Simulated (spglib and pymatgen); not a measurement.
# Sm(Tl3Te2)3: one structure

```
Sm(Tl3Te2)3
1.0
   -4.52287     4.52287     6.77120
    4.52287    -4.52287     6.77120
    4.52287     4.52287    -6.77120
Sm Tl Te
1 9 6
Direct
  0.00000   0.00000   0.00000
  0.50000   0.50000   0.00000
  0.31364   0.79844   0.79544
  0.68636   0.20156   0.20456
  0.79844   0.00300   0.48480
  0.20156   0.99700   0.51520
  0.00300   0.51820   0.20456
  0.99700   0.48180   0.79544
  0.51820   0.31364   0.51520
  0.48180   0.68636   0.48480
  0.23591   0.23591   0.00000
  0.76409   0.76409   0.00000
  0.32246   0.84990   0.17236
  0.67754   0.15010   0.82764
  0.84990   0.67754   0.52744
  0.15010   0.32246   0.47256
```

Compute the reciprocal basis b1, b2, b3 (a_i·b_j = 2π δ_ij).

rows in 1/Å:
```
0.0000  0.6946  0.4640
0.6946  0.0000  0.4640
0.6946  0.6946  0.0000
```

Zone volume 0.4477 Å⁻³.

How many irreducible k-points remain of a Γ-centred 4×4×4 mesh, with time reversal?

14 of 64.

The structure is the DFT-relaxed one (GGA, GGA+U or r2SCAN) of Materials Project entry mp-1188848. By spglib and pymatgen, symprec 0.01 Å.
